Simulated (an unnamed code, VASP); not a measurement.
# C (Diamond) in two plane-wave programs, part 2 of 2

One calculation is typed for both programs; each brings its own data sets and cutoff. How far apart do they land?

VASP 6.6.1 and the unnamed code.

So far. Step 4 (Comparison): The walks stopped with 0.05 GPa left in the unnamed code and 0.00 GPa in VASP; each walk ends within a tolerance, so the volume difference is uncertain by about these residues over the bulk modulus, most in soft cells.

### Step 5. VASP: zone-centre phonons, LDA

Level of this step: LDA; plane waves and PAW (C) (VASP).

Second derivatives magnify differences that forces hide, and they need a tight electronic threshold. The cell compared in this pair holds 11.05 Å³, against 11.34 Å³ for the pair before.

Input file INCAR:

```
SYSTEM = C
PREC = Accurate
ENCUT = 520
EDIFF = 1E-08
NELM = 100
ISMEAR = 0
SIGMA = 0.03
LREAL = .FALSE.
ALGO = Normal
GGA = CA
NBANDS = 10
LORBIT = 11
LWAVE = .FALSE.
LCHARG = .FALSE.
KPAR = 4
IBRION = 6
NFREE = 2
POTIM = 0.015
NSW = 1
ISIF = 2
```

Input file POSCAR:

```
C
1.0
    0.0000000000      1.7679029686      1.7679029686
    1.7679029686      0.0000000000      1.7679029686
    1.7679029686      1.7679029686      0.0000000000
C
2
Direct
    0.7500000000      0.7500000000      0.7500000000
    0.5000000000      0.5000000000      0.5000000000
```

Input file KPOINTS:

```
Automatic mesh
0
Gamma
14 14 14
0 0 0
```

Potentials, in the order of the species: C (LDA family, release 64).

The run is started by

```
mpirun -np 4 vasp_std
```

Numbers of over 12 decimals in the logs are rounded to 6 here.

What it wrote:

```text
[banner, memory and clock lines left out]
running    4 mpi-ranks, on    1 nodes
[...]
LDA part: xc-table for (Slater(with rela. corr.)+CA(PZ))
 , standard interpolation
 POSCAR, INCAR and KPOINTS ok, starting setup
[...]
entering main loop
       N       E                     dE             d eps       ncg     rms          rms(c)
DAV:   1    -0.289603158583E+01   -0.28960E+01   -0.47871E+03  2240   0.764E+02
DAV:   2    -0.208087555124E+02   -0.17913E+02   -0.17528E+02  2752   0.126E+02
DAV:   3    -0.211055030123E+02   -0.29675E+00   -0.29583E+00  2434   0.130E+01
DAV:   4    -0.211061544888E+02   -0.65148E-03   -0.65145E-03  2290   0.690E-01
[...]
DAV:  10    -0.202454911516E+02   -0.14267E-05   -0.17239E-06  2288   0.118E-02    0.450E-03
DAV:  11    -0.202454910957E+02    0.55889E-07   -0.57023E-08  2374   0.197E-03    0.707E-04
DAV:  12    -0.202454910879E+02    0.78097E-08   -0.12164E-09  1222   0.349E-04
   1 F= -.20245491E+02 E0= -.20245491E+02  d E =-.211948E-14
 Found     1 degrees of freedom:
[...]
DAV:   6    -0.202411535717E+02   -0.79841E-08   -0.11075E-07  9580   0.294E-03    0.239E-04
DAV:   7    -0.202411535710E+02    0.65347E-09   -0.15170E-09  4782   0.306E-04
   2 F= -.20241154E+02 E0= -.20241154E+02  d E =-.226007E-37
 Finite differences progress:
  Degree of freedom:   1/  1
  Displacement:        1/  2
  Total:               1/  2
[...]
N       E                     dE             d eps       ncg     rms          rms(c)
DAV:   1    -0.202422351712E+02   -0.10816E-02   -0.12332E+00  8626   0.829E+00    0.264E-01
DAV:   2    -0.202417090671E+02    0.52610E-03   -0.65772E-03  9536   0.747E-01    0.154E-01
DAV:   3    -0.202411614711E+02    0.54760E-03   -0.12611E-03  9506   0.278E-01    0.175E-02
DAV:   4    -0.202411571640E+02    0.43071E-05   -0.54991E-05  9558   0.688E-02    0.104E-02
DAV:   5    -0.202411535264E+02    0.36376E-05   -0.89117E-06  9334   0.212E-02    0.917E-04
DAV:   6    -0.202411535583E+02   -0.31980E-07   -0.39251E-07  9648   0.557E-03    0.446E-04
DAV:   7    -0.202411535570E+02    0.13624E-08   -0.63619E-09  5880   0.601E-04
   3 F= -.20241154E+02 E0= -.20241154E+02  d E =-.226579E-37
 Finite differences progress:
  Degree of freedom:   1/  1
  Displacement:        2/  2
  Total:               2/  2
```

OUTCAR, selected parts (step 5):

```text
  Total        0.0028552      0.0073969      0.0073969      0.0000000      0.0633169      0.0000000
  in kB        0.4139445      1.0723899      1.0723899      0.0000000      9.1796286      0.0000000
  external PRESSURE =       0.8529081 kB  Pullay stress =       0.0000000 kB

 POSITION                                       TOTAL-FORCE (eV/Angst)
 -----------------------------------------------------------------------------------
      2.63685      2.65185      2.65185         0.578206      0.000000      0.000000
      1.76790      1.76790      1.76790        -0.578206      0.000000      0.000000
 -----------------------------------------------------------------------------------
    total drift:                                0.000010     -0.000001     -0.000001

  FREE ENERGIE OF THE ION-ELECTRON SYSTEM (eV)
  ---------------------------------------------------
  free  energy   TOTEN  =       -20.2411535570 eV

  energy  without entropy=      -20.2411535570  energy(sigma->0) =      -20.24115356

[... 1 part as in an earlier step ...]

[... 2 further parts left out ...]
[key lines of the parts left out:]
E-fermi :  10.6038
```

### Step 6. The unnamed code: zone-centre phonons, LDA

The same cell, functional (in two slightly different forms), mesh and smearing now go to the unnamed code, which takes its cutoff from its data sets.

Input file input.yaml:

```yaml
crystal:
  lattice:
    - [0.0, 1.7679029686, 1.7679029686]
    - [1.7679029686, 0.0, 1.7679029686]
    - [1.7679029686, 1.7679029686, 0.0]
  atoms:
    - { symbol: C, position: [0.75, 0.75, 0.75] }
    - { symbol: C, position: [0.5, 0.5, 0.5] }
hamiltonian:
  xc: lda
  pseudopotentials: { kind: paw }
kpoints:
  mp_grid: { grid: [14, 14, 14] }
scf:
  occupations: { method: gaussian, width: 0.03 }
phonons:
  method: dfpt
  qpoints: [[0, 0, 0]]
```

The run is started by

```
dft run input.yaml --threads 4 --pin off --max-ram 9216MiB --backend cpu --events-out ev --progress --plain --runs-dir out
```

What it wrote:

```text
zone centre: on kpoints.mp_grid the ground state, and the responses unless they are solved on pairs of k-points, stand on 244 of the mesh's 2744 k-points, reduced under 8 symmetry operations, with k and −k counted as one. Each operation leaves every solved displacement unchanged or reverses it
[...]
Crystal: 2 atoms, lattice volume = 11.051 Å³
[...]
ASR residual per site (eV/Å²): 1.35e-4 1.35e-4
  Γ frequencies (cm⁻¹): 0.00 0.00 0.00 1318.75 1318.75 1318.75
  non-analytic LO–TO correction: not included (Born effective charges unavailable; polar crystals: no LO–TO splitting at Γ)
--- Phonons (arbitrary-q DFPT): 1 explicit q-point ---
  q = [0, 0, 0] (of the zone-centre solve; hermiticity 7.40e-16, symmetrization 2.90e-15): 0.00 0.00 0.00 1318.75 1318.75 1318.75
  sum rule: each row above includes the acoustic sum rule's correction from the zone centre's row sums; it moved no ω² by more than (1.75 cm⁻¹)²
[key lines of the parts left out:]
SCF converged after 7 iterations
Free energy (F): -485.985024 eV
Fermi energy:    15.621153 eV
```

It took 1.4 s on 4 threads of Arm Neoverse V1, shared host; peak memory 0.3 GiB.

### Step 7. Side by side

What differs besides the data sets and the points named for the pairs above, as far as they apply: the two LDA forms differ slightly; the unnamed code makes its cores anew for this functional, VASP keeps those of its LDA data sets; VASP uses finite displacements, the unnamed code perturbation theory. Total energies have different zeros and are not compared.

Both answers:

```tsv
quantity	unnamed code	VASP	difference
mode 4 to 6 (cm⁻¹)	1318.8	1321.2	-0.18 %
```

### Step 8. Results

```
difference in volume (relaxation of cell and atoms, PBE) : -0.16 %
difference in mode 4 to 6 (zone-centre phonons, LDA)     : -0.18 %
```

In words: The difference in volume is -0.16 % (relaxation of cell and atoms, PBE), within the 1.2 % picked in this series as the mark of a large difference, as far as the stopping tolerances let one tell. Differences of this kind measure data sets and numerical settings, not the functional's error against experiment.

[Lines on the potential files, build, host, timing and source positions are cut from VASP's logs without a mark.]

[Logs are printed without paths, hosts, clocks, repeated set-up lines and the standing remarks that a program may print on its own settings, such as how far it seeks lower states.]

[Hosts, paths, dates, database ids (printed as entryN), source tags and the programs' standing remarks are cut or masked in the printed files.]
